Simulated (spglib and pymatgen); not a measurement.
**Fe₄CoB₂P in I4/mcm**

Space group I4/mcm (No. 140); a = b = 5.3517 Å, c = 10.4641 Å, α = β = γ = 90.00°

```json
[
 {"atom": "Fe", "site": "16l", "symmetry": "..m", "x": "0.3312", "y": "0.1688", "z": "0.1403"},
 {"atom": "Co", "site": "4c", "symmetry": "4/m..", "x": "0.0000", "y": "0.0000", "z": "0.0000"},
 {"atom": "B", "site": "8h", "symmetry": "m.2m", "x": "0.1213", "y": "0.3787", "z": "0.0000"},
 {"atom": "P", "site": "4a", "symmetry": "422", "x": "0.0000", "y": "0.0000", "z": "0.2500"}
]
```

In the conventional cell, repeated periodically, the B atom at (0.1213, 0.3787, 0.0000) of the first cell is replaced by Sc; no atom relaxes.

Q: Give the symmetry of the changed crystal and its independent sites.

A: Orthorhombic, point group mm2 (order 4, from 16), Pearson symbol oS64. Geometry alone; nothing is said of energy. Sites in one of the equivalent settings:

Space group Amm2 (No. 38); a = 10.4641 Å, b = 7.5684 Å, c = 7.5684 Å, α = 90.00°, β = 90.00°, γ = 90.00°

| atom | site | symmetry | x | y | z |
|---|---|---|---|---|---|
| Fe | 8f | 1 | 0.3597 | 0.1688 | 0.0000 |
| Fe | 8f | 1 | 0.1403 | 0.3312 | 0.0000 |
| Fe | 4c | .m. | 0.3597 | 0.0000 | 0.3312 |
| Fe | 4c | .m. | 0.1403 | 0.0000 | 0.1688 |
| Fe | 4c | .m. | 0.3597 | 0.0000 | 0.6688 |
| Fe | 4c | .m. | 0.1403 | 0.0000 | 0.8312 |
| Co | 4d | m.. | 0.0000 | 0.2500 | 0.2500 |
| B | 4d | m.. | 0.0000 | 0.1213 | 0.0000 |
| Sc | 2a | mm2 | 0.0000 | 0.0000 | 0.6213 |
| B | 2a | mm2 | 0.0000 | 0.0000 | 0.3787 |
| P | 8f | 1 | 0.2500 | 0.2500 | 0.2500 |
| Co | 4e | m.. | 0.5000 | 0.2500 | 0.2500 |
| B | 4e | m.. | 0.5000 | 0.1213 | 0.5000 |
| B | 2b | mm2 | 0.5000 | 0.5000 | 0.6213 |
| B | 2b | mm2 | 0.5000 | 0.5000 | 0.3787 |

The structure is the DFT-relaxed one (GGA, GGA+U or r2SCAN) of Materials Project entry mp-1105426. (spglib and pymatgen; tolerance 0.01 Å.)
